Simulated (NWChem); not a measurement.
C4H4F2; SMILES C(C)(F)(F)C#C

Program: NWChem. The geometry was optimised at PBE-D3(BJ)/def2-SVP. Solvent water, SMD (1 M gas to 1 M solution), gas-phase geometry.

For level M06-2X/def2-TZVP:

```
Quantity                Value
----------------------  -----
dipole in solution (D)   3.26
```

### Question
How do the values read with level M06-2X/def2-SVPD instead?

### Answer
- dipole in solution (D) = 3.38
